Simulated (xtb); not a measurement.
A run for xtb: GFN2-xTB on CH2InNO (SMILES O=C=[N][InH2]), a point of a torsion scan.

```
$ xtb mol.xyz --gfn 2 --opt vtight --chrg 0 --uhf 0 --input xcontrol
6

O      2.82011365     0.59368339     0.11387066
C      1.78795173    -0.03281119     0.00492079
N      0.71507422    -0.67901049    -0.09062043
In    -1.10589699    -0.08533676    -0.30435586
H     -2.49528826    -1.11196394     0.39292915
H     -1.69498041     1.45960310    -0.97845308
$constrain
  force constant=1.0
  dihedral: 2,3,4,5,210.0
$end
```

Output:

```
[...]
           -------------------------------------------------
          |                Calculation Setup                |
           -------------------------------------------------



           -------------------------------------------------
          |                 G F N 2 - x T B                 |
           -------------------------------------------------

        Reference                      10.1021/acs.jctc.8b01176
      * Hamiltonian:
        H0-scaling (s, p, d)           1.850000    2.230000    2.230000
        zeta-weighting                 0.500000
      * Dispersion:
        s8                             2.700000
        a1                             0.520000
        a2                             5.000000
        s9                             5.000000
      * Repulsion:
        kExp                           1.500000    1.000000
        rExp                           1.000000
      * Coulomb:
        alpha                          2.000000
        third order                    shell-resolved
        anisotropic                    true
        a3                             3.000000
        a5                             4.000000
        cn-shift                       1.200000
        cn-exp                         4.000000
        max-rad                        5.000000


          ...................................................
          :                      SETUP                      :
          :.................................................:
          :  # basis functions                  24          :
          :  # atomic orbitals                  23          :
          :  # shells                           11          :
          :  # electrons                        20          :
          :  max. iterations                   250          :
          :  Hamiltonian                  GFN2-xTB          :
          :  restarted?                      false          :
          :  GBSA solvation                  false          :
          :  PC potential                    false          :
          :  electronic temp.          300.0000000     K    :
          :  accuracy                    1.0000000          :
          :  -> integral cutoff          0.2500000E+02      :
          :  -> integral neglect         0.1000000E-07      :
          :  -> SCF convergence          0.1000000E-05 Eh   :
          :  -> wf. convergence          0.1000000E-03 e    :
          :  Broyden damping             0.4000000          :
          :  net charge                          0          :
          :  unpaired electrons                  0          :
          ...................................................

 iter      E             dE          RMSdq      gap      omega  full diag
   1    -11.3462385 -0.113462E+02  0.240E+01    2.20       0.0  T
   2    -11.4096013 -0.633628E-01  0.128E+01    3.64       1.0  T
   3    -11.4075091  0.209218E-02  0.857E+00    3.58       1.0  T
   4    -11.4260439 -0.185348E-01  0.146E+00    3.48       1.0  T
   5    -11.4267721 -0.728199E-03  0.103E+00    3.52       1.0  T
   6    -11.4272473 -0.475267E-03  0.326E-01    3.53       1.0  T
   7    -11.4274202 -0.172881E-03  0.553E-02    3.53       1.0  T
   8    -11.4274219 -0.170202E-05  0.309E-02    3.54       1.3  T
   9    -11.4274220 -0.406782E-07  0.265E-03    3.54      15.4  T
  10    -11.4274220 -0.257438E-07  0.673E-04    3.54      60.7  T
  11    -11.4274220 -0.278503E-09  0.314E-04    3.54     129.9  T

   *** convergence criteria satisfied after 11 iterations ***

         #    Occupation            Energy/Eh            Energy/eV
      -------------------------------------------------------------
         1        2.0000           -0.7421869             -20.1959
       ...           ...                  ...                  ...
         4        2.0000           -0.5796789             -15.7739
         5        2.0000           -0.5726175             -15.5817
         6        2.0000           -0.5651071             -15.3773
         7        2.0000           -0.4892578             -13.3134
         8        2.0000           -0.4502607             -12.2522
         9        2.0000           -0.4493751             -12.2281
        10        2.0000           -0.4314930             -11.7415 (HOMO)
        11                         -0.3015395              -8.2053 (LUMO)
        12                         -0.2364360              -6.4338
        13                         -0.2150111              -5.8507
        14                         -0.1796008              -4.8872
        15                         -0.0967189              -2.6319
       ...                                ...                  ...
        23                          0.9466123              25.7586
      -------------------------------------------------------------
                  HL-Gap            0.1299536 Eh            3.5362 eV
             Fermi-level           -0.3665162 Eh           -9.9734 eV

 SCC (total)  
[...]
    2.0000           -0.3803549             -10.3500
        10        2.0000           -0.3802823             -10.3480 (HOMO)
        11                         -0.1949316              -5.3044 (LUMO)
        12                         -0.1927858              -5.2460
        13                         -0.1201943              -3.2707
        14                         -0.1123112              -3.0561
        15                         -0.1025642              -2.7909
       ...                                ...                  ...
        23                          1.3445661              36.5875
      -------------------------------------------------------------
                  HL-Gap            0.1853507 Eh            5.0437 eV
             Fermi-level           -0.2876069 Eh           -7.8262 eV

 SCC (total)                   0 d,  0 h,  0 min,  0.001 sec
 SCC setup                      ...        0 min,  0.000 sec (  2.315%)
 Dispersion                     ...        0 min,  0.000 sec (  0.602%)
 classical contributions        ...        0 min,  0.000 sec (  0.247%)
 integral evaluation            ...        0 min,  0.000 sec ( 25.565%)
 iterations                     ...        0 min,  0.000 sec ( 25.118%)
 molecular gradient             ...        0 min,  0.001 sec ( 43.427%)
 printout                       ...        0 min,  0.000 sec (  2.360%)

         :::::::::::::::::::::::::::::::::::::::::::::::::::::
         ::                     SUMMARY                     ::
         :::::::::::::::::::::::::::::::::::::::::::::::::::::
         :: total energy             -11.413397310462 Eh    ::
         :: gradient norm              0.001763612724 Eh/a0 ::
         :: HOMO-LUMO gap              5.043650549269 eV    ::
         ::.................................................::
         :: SCC energy               -11.568664621010 Eh    ::
         :: -> isotropic ES            0.047594962724 Eh    ::
         :: -> anisotropic ES          0.011967767595 Eh    ::
         :: -> anisotropic XC          0.010743005905 Eh    ::
         :: -> dispersion             -0.002866077747 Eh    ::
         :: repulsion energy           0.155267310546 Eh    ::
         :: add. restraining           0.000000000002 Eh    ::
         :: total charge              -0.000000000000 e     ::
         :::::::::::::::::::::::::::::::::::::::::::::::::::::

           -------------------------------------------------
          |                Property Printout                |
           -------------------------------------------------

    * Orbital Energies and Occupations

         #    Occupation            Energy/Eh            Energy/eV
      -------------------------------------------------------------
         1        2.0000           -0.6813437             -18.5403
         2        2.0000           -0.6097475             -16.5921
         3        2.0000           -0.5359503             -14.5840
         4        2.0000           -0.5151012             -14.0166
         5        2.0000           -0.5129267             -13.9574
         6        2.0000           -0.5122000             -13.9377
         7        2.0000           -0.4967781             -13.5180
         8        2.0000           -0.4130663             -11.2401
         9        2.0000           -0.3803549             -10.3500
        10        2.0000           -0.3802823             -10.3480 (HOMO)
        11                         -0.1949316              -5.3044 (LUMO)
        12                         -0.1927858              -5.2460
        13                         -0.1201943              -3.2707
        14                         -0.1123112              -3.0561
        15                         -0.1025642              -2.7909
        16                         -0.0557751              -1.5177
        17                         -0.0547276              -1.4892
        18                          0.0085774               0.2334
        19                          0.0123250               0.3354
        20                          0.2070763               5.6348
        21                          0.2810990               7.6491
       ...                                ...                  ...
        23                          1.3445661              36.5875
      -------------------------------------------------------------
                  HL-Gap            0.1853507 Eh            5.0437 eV
             Fermi-level           -0.2876069 Eh           -7.8262 eV

     #   Z          covCN         q      C6AA      α(0)
     1   8 O        0.856    -0.364    20.978     6.141
     2   6 C        1.773     0.311    24.231     7.958
     3   7 N        1.701    -0.399    31.164     8.253
     4  49 In       0.797     0.377   519.999    59.845
     5   1 H        0.711     0.040     2.593     2.555
     6   1 H        0.711     0.035     2.675     2.595

 Mol. C6AA /au·bohr⁶  :       1596.057491
 Mol. C8AA /au·bohr⁸  :     125648.127969
Note: The following floating-point exceptions are signalling: IEEE_UNDERFLOW_FLAG IEEE_DENORMAL
normal termination of xtb
 Mol. α(0) /au        :         87.346299


Wiberg/Mayer (AO) data.
largest (>0.10) Wiberg bond orders for each atom

 ---------------------------------------------------------------------------
     #   Z sym  total        # sym  WBO       # sym  WBO       # sym  WBO
 ---------------------------------------------------------------------------
     1   8 O    2.238 --     2 C    1.808     3 N    0.368
     2   6 C    3.940 --     3 N    2.070     1 O    1.808
     3   7 N    3.270 --     2 C    2.070     4 In   0.831     1 O    0.368
     4  49 In   1.140 --     3 N    0.831
     5   1 H    0.994 --     6 H    0.904
     6   1 H    0.999 --     5 H    0.904
 ---------------------------------------------------------------------------

Topologies differ in total number of bonds
Writing topology from bond orders to xtbtopo.mol

molecular dipole:
                 x           y           z       tot (Debye)
 q only:       -3.143      -0.168      -0.051
   full:       -2.932      -0.264      -0.013       7.484
molecular quadrupole (traceless):
                xx          xy          yy          xz          yz          zz
 q only:      -10.184       0.726       5.346       0.452      -0.257       4.838
  q+dip:       -8.694       0.255       4.762       0.742      -0.448       3.932
   full:      -14.529       0.588       7.501       0.123      -0.178       7.029

           -------------------------------------------------
          |                Geometry Summary                 |
           -------------------------------------------------

      molecular mass/u    :      158.8508122
   center of mass at/Å    :        0.1798322      -0.4245686       0.1017357
  moments of inertia/u·Å² :        0.5212521E+01   0.4183409E+03   0.4233324E+03
rotational constants/cm⁻¹ :        0.3234065E+01   0.4029640E-01   0.3982126E-01

 * 2 selected distances

     #   Z          #   Z                                           value/Å
     1   8 O        2   6 C                                       1.1684959 (min)
     2   6 C        3   7 N                                       1.1882313 (max)

 * 2 distinct bonds (by element types)

   Z      Z             #   av. dist./Å        max./Å        min./Å
   6 C    7 N           1     1.1882313     1.1882313     1.1882313
   6 C    8 O           1     1.1684959     1.1684959     1.1684959


optimized geometry written to: xtbopt.xyz


           -------------------------------------------------
          | TOTAL ENERGY              -11.413397310462 Eh   |
          | GRADIENT NORM               0.001763612724 Eh/α |
          | HOMO-LUMO GAP               5.043650549269 eV   |
           -------------------------------------------------

------------------------------------------------------------------------
------------------------------------------------------------------------
 total:
 SCF:
 ANC optimizer:
```

Convergence was not reached.

Warnings raised: the energy holds the restraint's term.

Cost: roughly 0.5 core-seconds.
